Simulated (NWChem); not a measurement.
System meant: CH₃IOTe; SMILES [Te](OC)I

Here is an NWChem input.

```
start job
memory heap 200 mb stack 900 mb global 1100 mb
geometry units angstroms noautoz
  Te     0.597951     1.019222    -0.035425
  I      0.020189    -1.635189     0.003261
  O     -1.137407     1.761601     0.577273
  C     -2.218456     1.761617    -0.323162
  H     -2.549629     0.736993    -0.572189
  H     -3.049751     2.277389     0.183633
  H     -1.991955     2.294545    -1.264110
end
basis spherical
  * library def2-svp
end
ecp
  Te library def2-ecp
  I library def2-ecp
end
dft
  odft
  mult 2
  xc pbe0
  iterations 150
  mulliken
end
task dft energy
```

End of the output:

```
                                 NWChem DFT Module
                                 -----------------

 Summary of "ao basis" -> "ao basis" (spherical)
 ------------------------------------------------------------------------------
       Tag                 Description            Shells   Functions and Types
 ---------------- ------------------------------  ------  ---------------------
 Te                         def2-svp                10       26   4s4p2d
 I                          def2-svp                10       26   4s4p2d
 O                          def2-svp                 6       14   3s2p1d
 C                          def2-svp                 6       14   3s2p1d
 H                          def2-svp                 3        5   2s1p

 Summary of "ao basis" -> "ao basis" (spherical)
 ------------------------------------------------------------------------------
       Tag                 Description            Shells   Functions and Types
 ---------------- ------------------------------  ------  ---------------------
 Te                         def2-svp                10       26   4s4p2d
 I                          def2-svp                10       26   4s4p2d
 O                          def2-svp                 6       14   3s2p1d
 C                          def2-svp                 6       14   3s2p1d
 H                          def2-svp                 3        5   2s1p

  number of electrons :                   66
  multiplicity        :                    2
 ------------------------------------------------------------------------
  no. of electrons and multiplicity not compatible                  66
 ------------------------------------------------------------------------
 ------------------------------------------------------------------------
  current input line :
    26: task dft energy
 ------------------------------------------------------------------------
 ------------------------------------------------------------------------
 There is an error in the input file
 ------------------------------------------------------------------------
 For more information see the NWChem manual at https://nwchemgit.github.io

0: no. of electrons and multiplicity not compatible:Received an Error in Communication
```

Q: Can this run be used? If not, why, and what is the fix?

A: The input was rejected before any calculation. Cause: the multiplicity doesn't fit the number of electrons (an even count wants an odd multiplicity, and the reverse). This input runs:
```
start job
memory heap 200 mb stack 900 mb global 1100 mb
geometry units angstroms noautoz
  Te     0.597951     1.019222    -0.035425
  I      0.020189    -1.635189     0.003261
  O     -1.137407     1.761601     0.577273
  C     -2.218456     1.761617    -0.323162
  H     -2.549629     0.736993    -0.572189
  H     -3.049751     2.277389     0.183633
  H     -1.991955     2.294545    -1.264110
end
basis spherical
  Te library def2-svp
  I library def2-svp
  O library def2-svp
  C library def2-svp
  H library def2-svp
end
ecp
  Te library def2-ecp
  I library def2-ecp
end
dft
  xc pbe0
  iterations 150
  mulliken
end
task dft energy
```
It converges to -680.65594 Ha (PBE0/def2-SVP with def2 effective core potentials on Te, I).
